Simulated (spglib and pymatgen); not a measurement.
BaAl₉Fe₂ structure problem

```
CELL_PARAMETERS angstrom
      7.94126     0.00000     0.00000
     -3.97063     6.87733     0.00000
      0.00000     0.00000     3.95049
ATOMIC_POSITIONS crystal
  Ba 0.00000 0.00000 0.00000
  Al 0.50000 0.00000 0.00000
  Al 0.50000 0.50000 0.00000
  Al 0.00000 0.50000 0.00000
  Al 0.21834 0.43669 0.50000
  Al 0.78165 0.56331 0.50000
  Al 0.78165 0.21834 0.50000
  Al 0.21834 0.78165 0.50000
  Al 0.56331 0.78165 0.50000
  Al 0.43669 0.21834 0.50000
  Fe 0.66667 0.33333 0.00000
  Fe 0.33333 0.66667 0.00000
```

### Question
Give the reciprocal lattice vectors (with 2π) and the volume of the Brillouin zone.

### Answer
rows in 1/Å:
```
0.7912  0.4568  0.0000
0.0000  0.9136  0.0000
0.0000  0.0000  1.5905
```

Zone volume 1.150 Å⁻³.

### Question
How many irreducible k-points remain of a Γ-centred 6×6×8 mesh, with time reversal?

### Answer
35 of 288.

### Question
Give a standard band path and its points in this reciprocal basis.

### Answer
This is not unique; one that fits is the path of Hinuma et al. (seekpath, lattice type hP2): Γ–M, M–K, K–Γ, Γ–A, A–L, L–H, H–A, L–M, H–K.

```
point      k1      k2      k3
-----  ------  ------  ------
Γ      0.0000  0.0000  0.0000
M      0.5000  0.0000  0.0000
K      0.3333  0.3333  0.0000
A      0.0000  0.0000  0.5000
L      0.5000  0.0000  0.5000
H      0.3333  0.3333  0.5000
```

The structure is the DFT-relaxed one (GGA, GGA+U or r2SCAN) of Materials Project entry mp-16483. Worked out with spglib and pymatgen to 0.01 Å.
